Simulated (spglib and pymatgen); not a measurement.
## Si(PbS2)2: one structure

Space group P2₁/c (No. 14); a = 6.6366 Å, b = 6.8332 Å, c = 16.8451 Å, α = 90.00°, β = 108.51°, γ = 90.00°

| atom | site | symmetry | x | y | z |
|---|---|---|---|---|---|
| Si | 4e | 1 | 0.7887 | 0.2429 | 0.1019 |
| Pb | 4e | 1 | 0.2423 | 0.2937 | 0.0211 |
| Pb | 4e | 1 | 0.2644 | 0.3281 | 0.2895 |
| S | 4e | 1 | 0.0162 | 0.4916 | 0.3760 |
| S | 4e | 1 | 0.3812 | 0.7216 | 0.0276 |
| S | 4e | 1 | 0.5794 | 0.2165 | 0.1747 |
| S | 4e | 1 | 0.0070 | 0.9897 | 0.3608 |

Task: Which lines does a powder of this crystal give with Mo Kα radiation (λ = 0.71073 Å)?

Result: Simulated powder pattern, Mo Kα, λ = 0.71073 Å (kinematic, ideal powder, no thermal factors, no anomalous dispersion; the 30 strongest lines at most, above 1 %, up to 2θ = 45°):

```json
[
 {"2θ (°)": "8.58", "d (Å)": "4.753", "I/Imax (%)": "13", "hkl": "(-1 1 1)"},
 {"2θ (°)": "8.81", "d (Å)": "4.629", "I/Imax (%)": "100", "hkl": "(110)"},
 {"2θ (°)": "9.71", "d (Å)": "4.200", "I/Imax (%)": "13", "hkl": "(013)"},
 {"2θ (°)": "9.73", "d (Å)": "4.192", "I/Imax (%)": "9.8", "hkl": "(111)"},
 {"2θ (°)": "10.21", "d (Å)": "3.994", "I/Imax (%)": "33", "hkl": "(004)+(-1 0 4)"},
 {"2θ (°)": "11.83", "d (Å)": "3.448", "I/Imax (%)": "56", "hkl": "(-1 1 4)+(014)"},
 {"2θ (°)": "11.94", "d (Å)": "3.417", "I/Imax (%)": "26", "hkl": "(020)"},
 {"2θ (°)": "12.21", "d (Å)": "3.341", "I/Imax (%)": "15", "hkl": "(021)"},
 {"2θ (°)": "12.97", "d (Å)": "3.147", "I/Imax (%)": "26", "hkl": "(200)"},
 {"2θ (°)": "13.73", "d (Å)": "2.972", "I/Imax (%)": "59", "hkl": "(-2 0 4)+(104)"},
 {"2θ (°)": "14.57", "d (Å)": "2.803", "I/Imax (%)": "11", "hkl": "(-1 2 3)"},
 {"2θ (°)": "14.98", "d (Å)": "2.726", "I/Imax (%)": "61", "hkl": "(114)+(-2 1 4)"},
 {"2θ (°)": "15.73", "d (Å)": "2.596", "I/Imax (%)": "36", "hkl": "(024)+(-1 2 4)"},
 {"2θ (°)": "16.61", "d (Å)": "2.461", "I/Imax (%)": "12", "hkl": "(123)"},
 {"2θ (°)": "17.24", "d (Å)": "2.371", "I/Imax (%)": "8.8", "hkl": "(-2 2 1)"},
 {"2θ (°)": "17.66", "d (Å)": "2.315", "I/Imax (%)": "26", "hkl": "(220)"},
 {"2θ (°)": "18.24", "d (Å)": "2.242", "I/Imax (%)": "11", "hkl": "(-2 2 4)+(124)"},
 {"2θ (°)": "18.93", "d (Å)": "2.161", "I/Imax (%)": "10", "hkl": "(204)+(-3 0 4)"},
 {"2θ (°)": "19.00", "d (Å)": "2.154", "I/Imax (%)": "9.6", "hkl": "(-1 3 1)"},
 {"2θ (°)": "19.43", "d (Å)": "2.106", "I/Imax (%)": "23", "hkl": "(-1 0 8)+(116)"},
 {"2θ (°)": "19.54", "d (Å)": "2.094", "I/Imax (%)": "16", "hkl": "(033)"},
 {"2θ (°)": "19.87", "d (Å)": "2.060", "I/Imax (%)": "23", "hkl": "(-3 1 4)+(214)"},
 {"2θ (°)": "20.41", "d (Å)": "2.005", "I/Imax (%)": "23", "hkl": "(310)"},
 {"2θ (°)": "21.37", "d (Å)": "1.917", "I/Imax (%)": "24", "hkl": "(-2 1 8)+(018)"},
 {"2θ (°)": "23.43", "d (Å)": "1.750", "I/Imax (%)": "11", "hkl": "(-3 0 8)+(108)"},
 {"2θ (°)": "25.55", "d (Å)": "1.607", "I/Imax (%)": "13", "hkl": "(-4 1 4)+(314)"},
 {"2θ (°)": "26.38", "d (Å)": "1.558", "I/Imax (%)": "15", "hkl": "(-3 2 8)+(128)"},
 {"2θ (°)": "28.33", "d (Å)": "1.452", "I/Imax (%)": "14", "hkl": "(-4 1 8)+(218)"},
 {"2θ (°)": "31.65", "d (Å)": "1.303", "I/Imax (%)": "8.5", "hkl": "(-5 1 4)+(414)"},
 {"2θ (°)": "32.75", "d (Å)": "1.260", "I/Imax (%)": "8.6", "hkl": "(-5 0 8)+(308)"}
]
```

Structure: Materials Project mp-504564, relaxed with DFT. Analysis: spglib and pymatgen, 0.01 Å.
